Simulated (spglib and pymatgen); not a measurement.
ErS in Fm-3m

Space group Fm-3m (No. 225); a = b = c = 5.437 Å, α = β = γ = 90.00°

```csv
atom,site,symmetry,x,y,z
Er,4a,m-3m,0.0000,0.0000,0.0000
S,4b,m-3m,0.5000,0.5000,0.5000
```

Question: List all atoms of the conventional cell.

Answer: 8 atoms, in fractional coordinates:

```
atom       x       y       z
----  ------  ------  ------
Er    0.0000  0.0000  0.0000
Er    0.0000  0.5000  0.5000
Er    0.5000  0.0000  0.5000
Er    0.5000  0.5000  0.0000
S     0.0000  0.0000  0.5000
S     0.0000  0.5000  0.0000
S     0.5000  0.0000  0.0000
S     0.5000  0.5000  0.5000
```

Structure: Materials Project mp-1623, relaxed with DFT. By spglib and pymatgen, symprec 0.01 Å.
